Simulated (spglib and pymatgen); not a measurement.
# Sm₆Ge₃S₁₄: a form to analyse

```cif
data_Ge3S14Sm6
_chemical_formula_sum 'Sm6 Ge3 S14'
_space_group_name_H-M_alt 'P3'
_space_group_IT_number 143
_space_group_name_Hall 'P 3'
_cell_length_a 10.12390
_cell_length_b 10.12390
_cell_length_c 5.77052
_cell_angle_alpha 90.000
_cell_angle_beta 90.000
_cell_angle_gamma 120.000
loop_
_atom_site_label
_atom_site_type_symbol
_atom_site_symmetry_multiplicity
_atom_site_Wyckoff_symbol
_atom_site_fract_x
_atom_site_fract_y
_atom_site_fract_z
_atom_site_occupancy
Sm1 Sm 3 d 0.30930 0.10220 0.75610 1
Sm2 Sm 3 d 0.02600 0.56530 0.24660 1
Ge1 Ge 1 a 0.00000 0.00000 0.17240 1
Ge2 Ge 1 b 0.33333 0.66667 0.66280 1
Ge3 Ge 1 c 0.66667 0.33333 0.51540 1
S1 S 3 d 0.14780 0.22860 0.01420 1
S2 S 3 d 0.18480 0.43760 0.50750 1
S3 S 1 a 0.00000 0.00000 0.54900 1
S4 S 1 b 0.33333 0.66667 0.04030 1
S5 S 3 d 0.41220 0.17130 0.27840 1
S6 S 3 d 0.57550 0.07530 0.76960 1
```

Task: List the strongest reflections for Co Kα radiation (λ = 1.79026 Å).

Result: Simulated powder pattern, Co Kα, λ = 1.79026 Å (kinematic, ideal powder, no thermal factors, no anomalous dispersion; the 30 strongest lines at most, above 1 %, up to 2θ = 90°):

```csv
2θ (°),d (Å),I/Imax (%),hkl
21.40,4.820,19,(0 1 -1 1)+(1 0 -1 1)
23.56,4.384,27,(2 0 -2 0)
27.21,3.805,35,(2 -1 -1 1)+(1 1 -2 1)
29.72,3.491,100,(0 2 -2 1)+(2 0 -2 1)
31.34,3.314,24,(1 2 -3 0)+(2 1 -3 0)
36.15,2.885,18,(0002)
36.30,2.874,7.4,(3 -1 -2 1)+(2 1 -3 1)
40.16,2.607,17,(3 0 -3 1)+(0 3 -3 1)
41.42,2.531,37,(2 2 -4 0)
41.84,2.507,19,(1 1 -2 2)+(2 -1 -1 2)
43.20,2.432,36,(1 3 -4 0)+(3 1 -4 0)
43.61,2.410,35,(2 0 -2 2)+(0 2 -2 2)
47.09,2.241,33,(3 1 -4 1)+(4 -3 -1 1)
48.58,2.176,26,(1 2 -3 2)+(3 -1 -2 2)
51.81,2.049,7.2,(4 0 -4 1)+(0 4 -4 1)
56.13,1.903,12,(4 -2 -2 2)+(2 2 -4 2)
56.24,1.899,11,(5 -2 -3 1)+(5 -3 -2 1)
57.56,1.859,20,(4 -3 -1 2)+(3 1 -4 2)
59.06,1.816,21,(1 4 -5 1)+(5 -1 -4 1)
61.09,1.761,13,(2 0 -2 3)+(0 2 -2 3)
64.49,1.678,7.8,(0 5 -5 1)+(5 0 -5 1)
67.11,1.620,11,(6 -3 -3 1)+(3 3 -6 1)
68.40,1.593,5.9,(6 -4 -2 1)+(4 2 -6 1)
69.28,1.575,7.0,(5 1 -6 0)+(1 5 -6 0)
72.79,1.509,12,(4 -3 -1 3)+(3 1 -4 3)
79.22,1.404,6.5,(2 5 -7 0)+(5 2 -7 0)
79.60,1.398,7.1,(4 3 -7 1)+(7 -4 -3 1)
80.72,1.382,14,(5 1 -6 2)+(6 -5 -1 2)
82.58,1.356,7.9,(5 -1 -4 3)+(1 4 -5 3)
86.82,1.303,9.5,(7 -1 -6 1)+(1 6 -7 1)
```

The structure is the DFT-relaxed one (GGA, GGA+U or r2SCAN) of Materials Project entry mp-1219159. Analysis: spglib and pymatgen, 0.01 Å.
